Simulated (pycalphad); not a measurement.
All values are pycalphad results on the COST 507 light-alloy database (1999) (1 atm), not direct measurements. The data set is of 1999 and partly superseded. Phase fractions are per mole of atoms. Kinetics are ignored, which matters at the lower temperatures.

Problem. Give the equilibrium state of Al-0.3009Mg-7.98Cu (wt.%) at 780 K.

Solution. fcc, fraction 0.943, with 0.33 Mg, 4.2 Cu wt.%; ALCU_THETA, fraction 0.057, with no Mg, 52.7 Cu wt.%.

Problem. Give the equilibrium state of Al-0.3009Mg-7.98Cu (wt.%) at 420 K.

Solution. fcc, fraction 0.891, with 0.08 Mg, 0.04 Cu wt.%; ALCU_THETA, fraction 0.098, with no Mg, 54.1 Cu wt.%; SPHASE, fraction 0.011, with 17.1 Mg, 44.8 Cu wt.%.

Database names, with the compositions (at.%) that they take in these runs: ALCU_THETA: Al 67 Cu 32; SPHASE: Al 50 Mg 25 Cu 25. An entry "none" or "no" means that the model of the phase leaves that element out.
